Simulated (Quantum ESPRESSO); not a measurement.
Field gradients of PbS from PBE PAW (JTH datasets; density from pw.x of a modified build of Quantum ESPRESSO, gradients reconstructed from it by a script), 20 Ha, k-mesh 3×5×4 through Γ:

```
PbS
1.0
    8.56195     0.00000     0.00000
    0.00000     4.27270     0.00000
    0.00000     0.00000     6.07711
Pb S
4 4
Direct
  0.12349   0.75000   0.73570
  0.87651   0.25000   0.26430
  0.37651   0.25000   0.23570
  0.62349   0.75000   0.76430
  0.84835   0.25000   0.79474
  0.15165   0.75000   0.20526
  0.65165   0.75000   0.29474
  0.34835   0.25000   0.70526
```
The geometry is a computed Materials Project entry, not a measured one. It is PbS in Pnma; whether this form has been observed was not checked. Stability against distortions was not tested.

Vzz is the sum of three terms, each taken along its main axis: the smooth valence density, the ions (nucleus and frozen core) with the augmentation charges of all other spheres, and the all-electron minus smooth density in the atom's own sphere. The split hangs on the datasets.  Cores are frozen. Against all-electron runs on small test molecules, this scheme's |Vzz| missed by −3 % on S. Pb had no test against all-electron runs. Spin–orbit coupling is left out, a limit on Pb.

| site | smooth valence density | ions and other spheres | own sphere | Vzz (a.u.) |
|---|---|---|---|---|
| Pb (atoms 1, 2, 3, 4) | 0.014 | -0.014 | ___ | ___ |
| S (atoms 5, 6, 7, 8) | 0.009 | -0.013 | ___ | ___ |

Question: Complete the blanks.

Answer: 
- Pb (atoms 1, 2, 3, 4), own sphere: -0.298
- Pb (atoms 1, 2, 3, 4), Vzz (a.u.): -0.299
- S (atoms 5, 6, 7, 8), own sphere: -0.067
- S (atoms 5, 6, 7, 8), Vzz (a.u.): -0.072
